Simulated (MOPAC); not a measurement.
MOPAC input (PM6):

```
PM6 PRECISE GNORM=0.05 LET XYZ GEO-OK AUX(PRECISION=9) THREADS=1
HNa

Na   -0.00000000 1   -0.00000000 1   -0.15683307 1
H     0.00000000 1    0.00000000 1    1.72516373 1
```

From the last part of the output:

```
                                                       MOPAC v23.2.5 Linux

          FINAL HEAT OF FORMATION =         37.94301 KCAL/MOL =     158.75354 KJ/MOL

          COSMO AREA              =         88.91 SQUARE ANGSTROMS
          COSMO VOLUME            =         78.84 CUBIC ANGSTROMS

          GRADIENT NORM           =          0.00372          =       0.00263 PER ATOM
          IONIZATION POTENTIAL    =          6.882347 EV
          HOMO LUMO ENERGIES (EV) =         -6.882  1.313
          NO. OF FILLED LEVELS    =          1
          MOLECULAR WEIGHT        =         23.9977         POINT GROUP:  C*v

          MOLECULAR DIMENSIONS (Angstroms)

            Atom       Atom       Distance
            H     2   Na     1     1.28722
            H     2   Na     1     0.00000
            H     2   Na     1     0.00000

          SCF CALCULATIONS        =          7

   ATOM   CHEMICAL          X               Y               Z
  NUMBER   SYMBOL      (ANGSTROMS)     (ANGSTROMS)     (ANGSTROMS)

     1      Na          0.00000000  *   0.00000000  *   0.14055622  *
     2       H         -0.00000000  *   0.00000000  *   1.42777444  *

                             CARTESIAN COORDINATES

   1   Na        0.000000000     0.000000000     0.140556220
   2    H       -0.000000000     0.000000000     1.427774440

           Empirical Formula: H Na  =     2 atoms

      MOLECULAR POINT GROUP   :   C*v

                  EIGENVALUES
  -6.88235   1.31251   5.76647   6.50294   6.50294

              NET ATOMIC CHARGES AND DIPOLE CONTRIBUTIONS

  ATOM NO.   TYPE          CHARGE      No. of ELECS.   s-Pop       p-Pop
    1         Na           0.243575        0.7564     0.53759     0.21883
    2          H          -0.243575        1.2436     1.24358
 DIPOLE           X         Y         Z       TOTAL
 POINT-CHG.     0.000    -0.000    -1.506     1.506
 HYBRID         0.000     0.000    -3.927     3.927
 SUM            0.000     0.000    -5.433     5.433

          ATOMIC ORBITAL ELECTRON POPULATIONS

     Atom    s        px        py        pz
    1 Na   0.53759   0.00000   0.00000   0.21883
    2  H   1.24358

 **********************
 *                    *
 * JOB ENDED NORMALLY *
 *                    *
 **********************

 == MOPAC DONE ==
```
